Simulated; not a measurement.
# Ag(111) / 1 layer Ir(111) / Ag(111): resistance against film thickness, part 2 of 2

Aim: what a thin film of another metal adds to the resistance, first Ag(111) / 1 layer Ir(111) / Ag(111).

unnamed code; plane-wave DFT, PBE, PAW files; ballistic transport by layer matching (Landauer), zero bias; PAW set soft_1 (the session's first sound run).

So far. Step 2 (With 1 layer): The lead's potential steps by 8.3 meV from period to period, small in itself. The program estimates the junction's conductance to 4.1 % from the k-mesh, 3.9 % from the leads' distance from neutral and 2.1 % from their steps. Step 3 (With 3 layers, k-mesh 15×15×1, film layers 3): The conductance of the junction is 6.2e14 S/m², 2.7 % under the 6.4e14 S/m² of the last finished run, within the error estimates, leads' steps apart, of 4.1 and 6.8 %.

## (4) With 5 layers, k-mesh 15×15×1, film layers 5

The stack now holds 5 film layers; the k-mesh follows the cell, and the energies span -0.27 to 0.27 eV.

System of this step: Ag(111) / 5 layers Ir(111) / Ag(111). The cell holds 15 atoms: 10 Ag and 5 Ir. Its edges and angles: a = 2.889 Å, b = 2.889 Å, c = 33.377 Å, α = 90.0°, β = 90.0°, γ = 120.0°. It derives from Ag and Ir. Regions: lead, 10 atoms (10 Ag); films, 5 atoms (5 Ir). The structure is stacked along c, and the current runs across the ab planes.

The input, input.yaml:

```yaml
crystal:
  lattice:
    - [2.8893797293, 0.0, 0.0]
    - [-1.4446898646, 2.5022762467, 0.0]
    - [0.0, 0.0, 33.3766729495]
  atoms:
    - { symbol: Ag, position: [0.0, 0.0, 0.0353415793] }
    - { symbol: Ag, position: [0.3333333333, 0.6666666667, 0.106024738] }
    - { symbol: Ag, position: [0.6666666667, 0.3333333333, 0.1767078967] }
    - { symbol: Ag, position: [0.0, 0.0, 0.2473910553] }
    - { symbol: Ir, position: [0.3333333333, 0.6666666667, 0.312049476] }
    - { symbol: Ir, position: [0.6666666667, 0.3333333333, 0.3706831587] }
    - { symbol: Ir, position: [0.0, 0.0, 0.4293168413] }
    - { symbol: Ir, position: [0.3333333333, 0.6666666667, 0.487950524] }
    - { symbol: Ir, position: [0.6666666667, 0.3333333333, 0.5465842067] }
    - { symbol: Ag, position: [0.0, 0.0, 0.6112426273] }
    - { symbol: Ag, position: [0.3333333333, 0.6666666667, 0.681925786] }
    - { symbol: Ag, position: [0.6666666667, 0.3333333333, 0.7526089447] }
    - { symbol: Ag, position: [0.0, 0.0, 0.8232921033] }
    - { symbol: Ag, position: [0.3333333333, 0.6666666667, 0.893975262] }
    - { symbol: Ag, position: [0.6666666667, 0.3333333333, 0.9646584207] }
kpoints:
  mp_grid: { grid: [15, 15, 1] }
hamiltonian:
  xc: pbe
  pseudopotentials: { kind: paw, paw: { folder: soft_1 } }
scf:
  occupations: { method: fermi_dirac, width: 0.1 }
output:
  transmission:
    leads: [[0, 1]]
    kmesh: [28, 28]
    e_range: [-0.27, 0.27]
    de: 0.036
  write_potential: true
  write_density: true
  volumetric_format: npy
```

On the command line:

```
> dft run input.yaml --threads 4 --pin off --max-ram 8192MiB --backend cpu --events-out ev --progress --plain --runs-dir out
```

Numbers of over 12 decimals in the logs are rounded to 6 here.

Log:

```text
[...]
Crystal: 15 atoms, lattice volume = 241.314 Å³
Basis set: ecut = 420 eV, 4719 PW (Γ)
Bands: 165, of which v1, the nominal top of the filled ones, is band 138 counted from 1 (137 counted from 0)
Symmetry: 12 space group operations
[...]
k-points: 27 of 225
[...]
--- Transmission ---
  basis      : 61 plane waves across, 49 finite elements along
  points     : 80, standing for a mesh of 28 x 28
[...]
filled         : 38.3 meV over the level at which it is neutral
    channels       : 7.844388e-1 a spin
[...]
slowest decay  : 0.0476 /Å at (0.0714, 0.0000)
  junction   : crystal 0 to crystal 0, -1.66 to 29.36 Å
    transmission   : 4.301234e-1 a spin
[...]
resistance     : 8.9179e-4 Ω µm² beyond half of each lead's own
[key lines of the parts left out:]
SCF converged after 12 iterations
Free energy (F): -135587.461553 eV
Fermi energy:    19.717747 eV
```

It took 40 s on 4 threads of Intel Xeon Platinum 8375C at 2.90GHz (Ice Lake), shared host; peak memory 1.5 GiB; 2.5 min of CPU time.

Numbers from this step:

```
free energy                                                                : -135587.4616 eV
energy at zero smearing                                                    : -135587.3019 eV
Fermi energy                                                               : 19.72 eV
step of the lead's potential                                               : 5.4 meV
estimated errors of the lead's conductance                                 : 0, 3.6, 0.1 % (band edges, k-mesh, distance from neutral)
lead conductance per cell                                                  : 0.7876 G₀
conductance of the junction                                                : 4.82e14 S/m²
junction conductance per cell                                              : 0.4494 G₀
estimated errors of the junction's conductance                             : 0.1, 0, 9.5, 4.6, 0.7 % (energy step, band edges, k-mesh, leads' steps, distance from neutral)
area resistance that the stack adds (contact term taken off, spin by spin) : 0.8918 fΩ m²
```

Per spin. Transmission, zone mean against energy, zero at the Fermi level:

```tsv
energy (eV)	transmission, zone mean
-0.270	0.429
-0.234	0.453
-0.198	0.464
-0.162	0.476
-0.126	0.476
-0.090	0.460
-0.054	0.459
-0.018	0.447
0.018	0.430
0.054	0.461
0.090	0.481
0.126	0.490
0.162	0.487
0.198	0.493
0.234	0.510
0.270	0.533
```

The conductance of the junction is 4.8e14 S/m², 23 % under the 6.2e14 S/m² of the last finished run.

## (5) With 7 layers, k-mesh 15×15×1, film layers 7

The stack now holds 7 film layers; the k-mesh follows the cell, and the energies span -0.27 to 0.27 eV.

System of this step: Ag(111) / 7 layers Ir(111) / Ag(111). The cell holds 15 atoms: 8 Ag and 7 Ir. Cell: a = 2.889 Å, b = 2.889 Å, c = 32.572 Å, α = 90.0°, β = 90.0°, γ = 120.0°. It derives from Ag and Ir. Regions: lead, 8 atoms (8 Ag); films, 7 atoms (7 Ir). The structure is stacked along c, and the current runs across the ab planes.

input.yaml, the sections that differ from step 4:

```yaml
crystal:
  lattice:
    - [2.8893797293, 0.0, 0.0]
    - [-1.4446898646, 2.5022762467, 0.0]
    - [0.0, 0.0, 32.5723301096]
  atoms:
    - { symbol: Ag, position: [0.0, 0.0, 0.0362143062] }
    - { symbol: Ag, position: [0.3333333333, 0.6666666667, 0.1086429185] }
    - { symbol: Ag, position: [0.6666666667, 0.3333333333, 0.1810715308] }
    - { symbol: Ag, position: [0.0, 0.0, 0.2535001431] }
    - { symbol: Ir, position: [0.3333333333, 0.6666666667, 0.3197552423] }
    - { symbol: Ir, position: [0.6666666667, 0.3333333333, 0.3798368282] }
    - { symbol: Ir, position: [0.0, 0.0, 0.4399184141] }
    - { symbol: Ir, position: [0.3333333333, 0.6666666667, 0.5] }
    - { symbol: Ir, position: [0.6666666667, 0.3333333333, 0.5600815859] }
    - { symbol: Ir, position: [0.0, 0.0, 0.6201631718] }
    - { symbol: Ir, position: [0.3333333333, 0.6666666667, 0.6802447577] }
    - { symbol: Ag, position: [0.6666666667, 0.3333333333, 0.7464998569] }
    - { symbol: Ag, position: [0.0, 0.0, 0.8189284692] }
    - { symbol: Ag, position: [0.3333333333, 0.6666666667, 0.8913570815] }
    - { symbol: Ag, position: [0.6666666667, 0.3333333333, 0.9637856938] }
# kpoints, hamiltonian, scf, output: as in step 4
```

Log:

```text
[...]
Crystal: 15 atoms, lattice volume = 235.499 Å³
Basis set: ecut = 420 eV, 4585 PW (Γ)
Bands: 163, of which v1, the nominal top of the filled ones, is band 136 counted from 1 (135 counted from 0)
Symmetry: 12 space group operations
[...]
k-points: 27 of 225
[...]
--- Transmission ---
  basis      : 61 plane waves across, 50 finite elements along
  points     : 80, standing for a mesh of 28 x 28
[...]
filled         : 37.1 meV over the level at which it is neutral
    channels       : 7.844388e-1 a spin
[...]
slowest decay  : 0.0471 /Å at (0.0714, 0.0000)
  junction   : crystal 0 to crystal 0, 0.70 to 30.91 Å
    transmission   : 4.419932e-1 a spin
[...]
resistance     : 8.6802e-4 Ω µm² beyond half of each lead's own
[key lines of the parts left out:]
SCF converged after 12 iterations
Free energy (F): -144278.873956 eV
Fermi energy:    20.776427 eV
```

The job ended after 44 s (4 threads; peak memory 1.4 GiB).

Numbers from this step:

```
free energy                                                                : -144278.8740 eV
energy at zero smearing                                                    : -144278.6874 eV
Fermi energy                                                               : 20.78 eV
step of the lead's potential                                               : 5.1 meV
conductance of the junction                                                : 4.87e14 S/m²
junction conductance per cell                                              : 0.4545 G₀
estimated errors of the junction's conductance                             : 0.2, 0, 8.5, 5.1, 1.8 % (energy step, band edges, k-mesh, leads' steps, distance from neutral)
area resistance that the stack adds (contact term taken off, spin by spin) : 0.8680 fΩ m²
```

Per spin. The transmission, zone mean by energy, zero at the Fermi level:

```tsv
energy (eV)	transmission, zone mean
-0.270	0.445
-0.234	0.449
-0.198	0.427
-0.162	0.468
-0.126	0.465
-0.090	0.464
-0.054	0.432
-0.018	0.446
0.018	0.442
0.054	0.514
0.090	0.538
0.126	0.522
0.162	0.532
0.198	0.534
0.234	0.545
0.270	0.538
```

The conductance of the junction is 4.9e14 S/m², 1.2 % over the 4.8e14 S/m² of the last finished run, within the error estimates, leads' steps apart, of 9.5 and 8.5 %.

## (6) With 9 layers, k-mesh 15×15×1, film layers 9

The stack now holds 9 film layers; the k-mesh follows the cell, and the energies span -0.27 to 0.27 eV.

System of this step: Ag(111) / 9 layers Ir(111) / Ag(111). The cell holds 18 atoms: 9 Ag and 9 Ir. Its edges and angles: a = 2.889 Å, b = 2.889 Å, c = 38.845 Å, α = 90.0°, β = 90.0°, γ = 120.0°. It derives from Ag and Ir. Regions: lead, 9 atoms (9 Ag); films, 9 atoms (9 Ir). The structure is stacked along c, and the current runs across the ab planes.

input.yaml, the sections that differ from step 5:

```yaml
crystal:
  lattice:
    - [2.8893797293, 0.0, 0.0]
    - [-1.4446898646, 2.5022762467, 0.0]
    - [0.0, 0.0, 38.8454932795]
  atoms:
    - { symbol: Ag, position: [0.0, 0.0, 0.0303660537] }
    - { symbol: Ag, position: [0.3333333333, 0.6666666667, 0.0910981611] }
    - { symbol: Ag, position: [0.6666666667, 0.3333333333, 0.1518302685] }
    - { symbol: Ag, position: [0.0, 0.0, 0.2125623759] }
    - { symbol: Ir, position: [0.3333333333, 0.6666666667, 0.2681179315] }
    - { symbol: Ir, position: [0.6666666667, 0.3333333333, 0.3184969352] }
    - { symbol: Ir, position: [0.0, 0.0, 0.3688759389] }
    - { symbol: Ir, position: [0.3333333333, 0.6666666667, 0.4192549426] }
    - { symbol: Ir, position: [0.6666666667, 0.3333333333, 0.4696339463] }
    - { symbol: Ir, position: [0.0, 0.0, 0.52001295] }
    - { symbol: Ir, position: [0.3333333333, 0.6666666667, 0.5703919537] }
    - { symbol: Ir, position: [0.6666666667, 0.3333333333, 0.6207709574] }
    - { symbol: Ir, position: [0.0, 0.0, 0.6711499611] }
    - { symbol: Ag, position: [0.3333333333, 0.6666666667, 0.7267055167] }
    - { symbol: Ag, position: [0.6666666667, 0.3333333333, 0.7874376241] }
    - { symbol: Ag, position: [0.0, 0.0, 0.8481697315] }
    - { symbol: Ag, position: [0.3333333333, 0.6666666667, 0.9089018389] }
    - { symbol: Ag, position: [0.6666666667, 0.3333333333, 0.9696339463] }
# kpoints, hamiltonian, scf, output: as in step 5
```

Log:

```text
[...]
Crystal: 18 atoms, lattice volume = 280.854 Å³
Basis set: ecut = 420 eV, 5493 PW (Γ)
Bands: 195, of which v1, the nominal top of the filled ones, is band 162 counted from 1 (161 counted from 0)
Symmetry: 12 space group operations
[...]
k-points: 27 of 225
[...]
--- Transmission ---
  basis      : 61 plane waves across, 60 finite elements along
  points     : 80, standing for a mesh of 28 x 28
[...]
filled         : 31.6 meV over the level at which it is neutral
    channels       : 7.844388e-1 a spin
[...]
slowest decay  : 0.0461 /Å at (0.0714, 0.0000)
  junction   : crystal 0 to crystal 0, -0.70 to 35.79 Å
    transmission   : 4.743877e-1 a spin
[...]
resistance     : 8.3316e-4 Ω µm² beyond half of each lead's own
[key lines of the parts left out:]
SCF converged after 13 iterations
Free energy (F): -175742.077616 eV
Fermi energy:    21.061427 eV
```

It took 55 s on 4 threads; peak memory 1.9 GiB.

Numbers from this step:

```
free energy                                                                : -175742.0776 eV
energy at zero smearing                                                    : -175741.8407 eV
Fermi energy                                                               : 21.06 eV
step of the lead's potential                                               : 8.4 meV
estimated errors of the lead's conductance                                 : 0, 3.6, 0 % (band edges, k-mesh, distance from neutral)
lead conductance per cell                                                  : 0.7871 G₀
conductance of the junction                                                : 4.95e14 S/m²
junction conductance per cell                                              : 0.4623 G₀
estimated errors of the junction's conductance                             : 0.1, 0, 10.8, 9.9, 3.5 % (energy step, band edges, k-mesh, leads' steps, distance from neutral)
area resistance that the stack adds (contact term taken off, spin by spin) : 0.8332 fΩ m²
```

Per spin. Transmission, zone mean against energy, zero at the Fermi level:

```tsv
energy (eV)	transmission, zone mean
-0.270	0.399
-0.234	0.429
-0.198	0.419
-0.162	0.367
-0.126	0.349
-0.090	0.387
-0.054	0.453
-0.018	0.463
0.018	0.474
0.054	0.478
0.090	0.510
0.126	0.457
0.162	0.482
0.198	0.499
0.234	0.499
0.270	0.523
```

The conductance of the junction is 5.0e14 S/m², 1.7 % over the 4.9e14 S/m² of the last finished run, within the error estimates, leads' steps apart, of 8.5 and 11 %.

## (7) Cost and result by level

Times are for 4 threads of Intel Xeon Platinum 8375C at 2.90GHz (Ice Lake), shared host. Results by setting:

```tsv
no.	film layers	area resistance that the stack adds (contact term taken off, spin by spin) (fΩ m²)	conductance of the junction (S/m²)	time	memory (GiB)
1	1	0.3735	6.42e14	58 s	0.99
2	3	0.4161	6.24e14	29 s	1.1
3	5	0.8918	4.82e14	40 s	1.5
4	7	0.8680	4.87e14	44 s	1.4
5	9	0.8332	4.95e14	55 s	1.9
```

## (8) With 3 layers

A repeat with a changed input, to see how far the result depends on it.

This step: plane-wave DFT, PBE, PAW files; ballistic transport by layer matching (Landauer), zero bias; changed: output.transmission.e_range = [-1, 1], output.transmission.de = 0.1; PAW set soft_1.

System of this step: Ag(111) / 3 layers Ir(111) / Ag(111). The cell holds 12 atoms: 9 Ag and 3 Ir. Cell: a = 2.889 Å, b = 2.889 Å, c = 27.104 Å, α = 90.0°, β = 90.0°, γ = 120.0°. It derives from Ag and Ir. Regions: lead, 9 atoms (9 Ag); films, 3 atoms (3 Ir). The structure is stacked along c, and the current runs across the ab planes.

The input, input.yaml:

```yaml
crystal:
  lattice:
    - [2.8893797293, 0.0, 0.0]
    - [-1.4446898646, 2.5022762467, 0.0]
    - [0.0, 0.0, 27.1035097796]
  atoms:
    - { symbol: Ag, position: [0.0, 0.0, 0.0435214607] }
    - { symbol: Ag, position: [0.3333333333, 0.6666666667, 0.130564382] }
    - { symbol: Ag, position: [0.6666666667, 0.3333333333, 0.2176073034] }
    - { symbol: Ag, position: [0.0, 0.0, 0.3046502247] }
    - { symbol: Ir, position: [0.3333333333, 0.6666666667, 0.38427397] }
    - { symbol: Ir, position: [0.6666666667, 0.3333333333, 0.4564785393] }
    - { symbol: Ir, position: [0.0, 0.0, 0.5286831086] }
    - { symbol: Ag, position: [0.3333333333, 0.6666666667, 0.6083068539] }
    - { symbol: Ag, position: [0.6666666667, 0.3333333333, 0.6953497753] }
    - { symbol: Ag, position: [0.0, 0.0, 0.7823926966] }
    - { symbol: Ag, position: [0.3333333333, 0.6666666667, 0.869435618] }
    - { symbol: Ag, position: [0.6666666667, 0.3333333333, 0.9564785393] }
kpoints:
  mp_grid: { grid: [15, 15, 1] }
hamiltonian:
  xc: pbe
  pseudopotentials: { kind: paw, paw: { folder: soft_1 } }
scf:
  occupations: { method: fermi_dirac, width: 0.1 }
output:
  transmission: { leads: [[0, 1]], kmesh: [28, 28], e_range: [-1, 1], de: 0.1 }
  write_potential: true
  write_density: true
  volumetric_format: npy
```

Log:

```text
[...]
Crystal: 12 atoms, lattice volume = 195.959 Å³
Basis set: ecut = 420 eV, 3823 PW (Γ)
Bands: 134, of which v1, the nominal top of the filled ones, is band 111 counted from 1 (110 counted from 0)
Symmetry: 12 space group operations
[...]
k-points: 27 of 225
[...]
SCF iter   1: F=—  HF=-104126.657920 eV  |F-HF|=—  |Δ(HF+E_count)|=         —  Δρ=6.22e-2  dr2=1.78e1  ethr=3.10e-3  ⟨swp⟩=4.6  Hψ=11057  notcnv=0  defer=147
[...]
SCF iter  12: F=-104124.298933 eV  HF=-104124.298933 eV  |F-HF|=3.38e-8  |Δ(HF+E_count)|=   2.91e-8  Δρ=2.37e-6  dr2=4.01e-8  ethr=4.50e-11  ⟨swp⟩=8.5  Hψ=12102  notcnv=0
SCF 1 converged in 12 iterations: F = -104124.298933 eV  dr2 = 4.01e-8
[...]
transmission: 304 of 3040 steps passed
transmission: 608 of 3040 steps passed
[...]
transmission: 3040 of 3040 steps passed
SCF converged after 12 iterations
Free energy (F): -104124.298933 eV
[...]
Internal energy: -104124.083484 eV  (E = F + TS)
E sigma→0 (E₀):  -104124.191209 eV
Entropy (-TS):   -0.215449 eV (-17.954 meV/atom)
Fermi energy:    19.065567 eV
[...]
--- Band table (eV; the first three rows and the last of 27) ---
  k-point 0: bands = [... 107 lower, 16.2420, 16.4734, 16.4734, 16.9185, 17.7315, 17.8664, 18.1169, 18.1169, ... 19 higher]
  k-point 1: bands = [... 107 lower, 16.4383, 16.5576, 16.7123, 16.9823, 17.6632, 17.9339, 17.9714, 18.1417, ... 19 higher]
  k-point 2: bands = [... 107 lower, 16.7197, 16.8197, 17.0180, 17.1145, 17.7024, 17.8104, 17.8694, 18.4296, ... 19 higher]
  k-point 26: bands = [... 107 lower, 19.4315, 22.1683, 22.1683, 22.1868, 22.3592, 22.3592, 22.4166, 22.4881, ... 19 higher]
--- Transmission ---
  basis      : 61 plane waves across, 38 finite elements along
  points     : 80, standing for a mesh of 28 x 28
[...]
channels       : 7.844388e-1 a spin
    conductance    : none, the energies end too early or step too widely for 300 K: set another output.transmission.e_range or a lower de, or, where they end at an eighth of basis.ecutwfc, a higher one
    slowest decay  : 0.0415 /Å at (0.0714, 0.0000)
  junction   : crystal 0 to crystal 0, -0.70 to 24.05 Å
    transmission   : 5.882423e-1 a spin
[...]
```

Elapsed: 35 s, on 4 threads; peak memory 1.1 GiB; 2.1 min of CPU time.

Numbers from this step:

```
free energy                  : -104124.2989 eV
energy at zero smearing      : -104124.1912 eV
Fermi energy                 : 19.07 eV
step of the lead's potential : 6.4 meV
```

Per spin. Transmission, zone mean against energy, zero at the Fermi level:

```tsv
energy (eV)	transmission, zone mean
-1.000	0.339
-0.900	0.378
-0.800	0.390
-0.700	0.401
-0.600	0.434
-0.500	0.496
-0.400	0.537
-0.300	0.550
-0.200	0.580
-0.100	0.583
0.000	0.588
0.100	0.569
0.200	0.594
0.300	0.555
0.400	0.560
0.500	0.545
0.600	0.513
0.700	0.550
0.800	0.497
0.900	0.501
1.000	0.491
```

With these settings the solved energies don't cover or resolve the Fermi function, so the program prints no conductance.

## (9) Summary of results

```yaml
area_resistance_1_layer: 0.374 fΩ m²
area_resistance_3_layers: 0.416 fΩ m²
area_resistance_5_layers: 0.892 fΩ m²
area_resistance_7_layers: 0.868 fΩ m²
area_resistance_9_layers: 0.833 fΩ m²
```

In words: The stack adds 0.37 fΩ m² with 1 layer and 0.83 fΩ m² with 9. From 3 to 9 layers it grows by 100 %; nothing scatters inside a perfect film, so this is no ohmic growth, and the error estimates, with the leads' steps, cover all of it. Atoms sit on ideal sites and aren't relaxed. Spin-orbit coupling is left out, which matters for Ir. The program's error estimates for the conductances, leads' steps apart, run from 4.1 to 11 %. Ir(111) is stretched by 6.4 % in plane to fit Ag(111).

[Logs are printed without paths, hosts, clocks, repeated set-up lines and the standing remarks that a program may print on its own settings, such as how far it seeks lower states.]

[Hosts, paths, dates, database ids (printed as entryN), source tags and the programs' standing remarks are cut or masked in the printed files.]
